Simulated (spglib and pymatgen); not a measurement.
# Be₈NbCr₃ structure problem

This cell was written in a non-standard basis with a shifted origin.

```xyz
12
Lattice="-4.3211 0.0000 7.0828 4.3211 0.0000 0.0000 -2.1606 3.7422 7.0828" Properties=species:S:1:pos:R:3 pbc="T T T"
Be     2.5228     0.2233     2.5129
Be    -0.7366     3.3310    11.3848
Be    -2.8972     0.8624     6.1733
Be     0.3251     0.2233     2.5129
Be    -1.8396     2.6942     6.1733
Be    -0.7366     2.0622     9.5957
Be    -0.7366     3.3310     7.8852
Be     0.3663     2.6942     6.1733
Cr    -2.8972     2.0836    10.8692
Cr    -2.8972     2.0836     8.3498
Cr    -0.7366     0.8362     7.4645
Nb    -0.7366     0.8362     4.7822
```

Q: What is the symmetry of this crystal? Give space group, standard cell and sites.

A: Trigonal, point group 3m, Pearson symbol hP12; the primitive cell holds 12 atoms. Sites, in one of the equivalent choices of origin:

Space group P3m1 (No. 156); a = b = 4.321 Å, c = 7.083 Å, α = β = 90.00°, γ = 120.00°

| atom | site | symmetry | x | y | z |
|---|---|---|---|---|---|
| Be | 1b | 3m. | 0.3333 | 0.6667 | 0.4955 |
| Be | 1b | 3m. | 0.3333 | 0.6667 | 0.0014 |
| Be | 3d | .m. | 0.5035 | 0.0070 | 0.7597 |
| Be | 3d | .m. | 0.1638 | 0.3276 | 0.2429 |
| Nb | 1a | 3m. | 0.0000 | 0.0000 | 0.5633 |
| Cr | 1c | 3m. | 0.6667 | 0.3333 | 0.4227 |
| Cr | 1c | 3m. | 0.6667 | 0.3333 | 0.0670 |
| Cr | 1a | 3m. | 0.0000 | 0.0000 | 0.9420 |

The structure is the DFT-relaxed one (GGA, GGA+U or r2SCAN) of Materials Project entry mp-1227423. Worked out with spglib and pymatgen to 0.01 Å.
